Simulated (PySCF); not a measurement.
Gas-phase reaction: 2 InH₃ + 6 H + 3 C₂H₂ (acetylene) ⇌ 2 In(CH₃)₃

Computed with PySCF and rigid-rotor harmonic-oscillator thermochemistry at 1 bar. † marks an energy on the PBE0/def2-TZVP geometry and frequencies; other levels use their own. MP2 freezes the core. Open shells (unrestricted): H (multiplicity 2); the rest are closed-shell singlets. In: scalar-relativistic def2 core potential, no spin-orbit coupling. Methyl groups turn as free rotors in In(CH₃)₃. InH₃: computed as isolated molecules; such fragments, hydroxides, amides, oligomers or adducts are transient or little studied in the gas. MP2 isn't extrapolated to the basis-set limit; its ΔH°(298 K) is -2105.7 kJ in def2-SVP and -2216.6 kJ in def2-TZVPP. The harmonic model lacks anharmonicity and excited electronic states, which grow with temperature; levels with a mode under 35 cm⁻¹ are left out. Soft modes under 120 cm⁻¹ make the harmonic entropy rough for In(CH₃)₃.

```
level               ΔE electronic, kJ  ΔH°(298 K), kJ  ΔS°(298 K), J/K  ΔG°(1200 K), kJ
------------------  -----------------  --------------  ---------------  ---------------
BLYP/def2-TZVP†                 -2324           -2114            -1005             -838
M06-2X/def2-TZVP†               -2461           -2252            -1005             -976
MP2/def2-SVP†                   -2315           -2106            -1005             -830
MP2/def2-TZVPP†                 -2426           -2217            -1005             -941
PBE/def2-SVP                    -2426           -2224            -1001             -956
PBE/def2-TZVP†                  -2425           -2216            -1005             -940
PBE0/def2-SVP†                  -2484           -2275            -1005             -999
PBE0/def2-TZVP                  -2473           -2264            -1005             -988
ωB97M-V/def2-TZVP†              -2450           -2241            -1005             -965
ωB97X-V/def2-TZVP†              -2482           -2272            -1005             -997
```
ΔH° is lowest at PBE0/def2-SVP† and highest at MP2/def2-SVP†. No reference value is set beside these.
